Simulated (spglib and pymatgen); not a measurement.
**La3AgGeS7: one structure**

```yaml
crystal:
  lattice:
    - [10.52249, 0.00000, 0.00000]
    - [-5.26125, 9.11274, 0.00000]
    - [0.00000, 0.00000, 5.89844]
  atoms:
    - { symbol: La, position: [0.64096, 0.76539, 0.45667] }
    - { symbol: La, position: [0.87557, 0.64096, 0.95667] }
    - { symbol: La, position: [0.23461, 0.87557, 0.45667] }
    - { symbol: La, position: [0.35904, 0.23461, 0.95667] }
    - { symbol: La, position: [0.12443, 0.35904, 0.45667] }
    - { symbol: La, position: [0.76539, 0.12443, 0.95667] }
    - { symbol: Ag, position: [0.00000, 0.00000, 0.89862] }
    - { symbol: Ag, position: [0.00000, 0.00000, 0.39862] }
    - { symbol: Ge, position: [0.33333, 0.66667, 0.04077] }
    - { symbol: Ge, position: [0.66667, 0.33333, 0.54077] }
    - { symbol: S, position: [0.66667, 0.33333, 0.16612] }
    - { symbol: S, position: [0.33333, 0.66667, 0.66612] }
    - { symbol: S, position: [0.17436, 0.90881, 0.94271] }
    - { symbol: S, position: [0.26555, 0.17436, 0.44271] }
    - { symbol: S, position: [0.09119, 0.26555, 0.94271] }
    - { symbol: S, position: [0.82564, 0.09119, 0.44271] }
    - { symbol: S, position: [0.73445, 0.82564, 0.94271] }
    - { symbol: S, position: [0.90881, 0.73445, 0.44271] }
    - { symbol: S, position: [0.10937, 0.58745, 0.19128] }
    - { symbol: S, position: [0.52192, 0.10937, 0.69128] }
    - { symbol: S, position: [0.41255, 0.52192, 0.19128] }
    - { symbol: S, position: [0.89063, 0.41255, 0.69128] }
    - { symbol: S, position: [0.47808, 0.89063, 0.19128] }
    - { symbol: S, position: [0.58745, 0.47808, 0.69128] }
```

**Question.** Give the reciprocal lattice vectors (with 2π) and the volume of the Brillouin zone.

**Answer.** rows in 1/Å:
```
0.5971  0.3447  0.0000
0.0000  0.6895  0.0000
0.0000  0.0000  1.0652
```

Zone volume 0.4386 Å⁻³.

**Question.** Reduce the Γ-centred 4×4×6 Monkhorst–Pack mesh by symmetry and time reversal: how many points are left?

**Answer.** 16 of 96.

The structure is the DFT-relaxed one (GGA, GGA+U or r2SCAN) of Materials Project entry mp-617632. By spglib and pymatgen, symprec 0.01 Å.
